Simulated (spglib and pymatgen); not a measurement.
Simulated powder pattern, Cu Kα, λ = 1.54184 Å (kinematic, ideal powder, no thermal factors, no anomalous dispersion; the 14 strongest lines at most, above 1 %, up to 2θ = 90°):

```tsv
2θ (°)	I/Imax (%)
20.72	49
24.86	56
32.58	80
36.30	100
44.50	76
49.56	25
50.99	13
62.96	24
64.19	38
65.30	18
71.02	20
77.07	12
82.46	14
87.29	17
```

Question: Pick the candidate that matches the pattern.
A) HgTe, P3₂21 (No. 154), a = b = 4.6629 Å, c = 10.4080 Å, α = β = 90.00°, γ = 120.00°
B) CaHg2, P6/mmm (No. 191), a = b = 4.9500 Å, c = 3.5818 Å, α = β = 90.00°, γ = 120.00°
C) CaHg, Pm-3m (No. 221), a = b = c = 3.7546 Å, α = β = γ = 90.00°
D) HgTe, P3₁21 (No. 152), a = b = 4.6554 Å, c = 10.4232 Å, α = β = 90.00°, γ = 120.00°

Answer: B, CaHg2, P6/mmm (No. 191), a = b = 4.9500 Å, c = 3.5818 Å, α = β = 90.00°, γ = 120.00°

Other candidates: CaHg, DFT-relaxed, Materials Project mp-11286; HgTe, DFT-relaxed, Materials Project mp-1071269; HgTe, DFT-relaxed, Materials Project mp-358.

Coordinates from mp-11287 of the Materials Project (computed, not measured). Analysis: spglib and pymatgen, 0.01 Å.
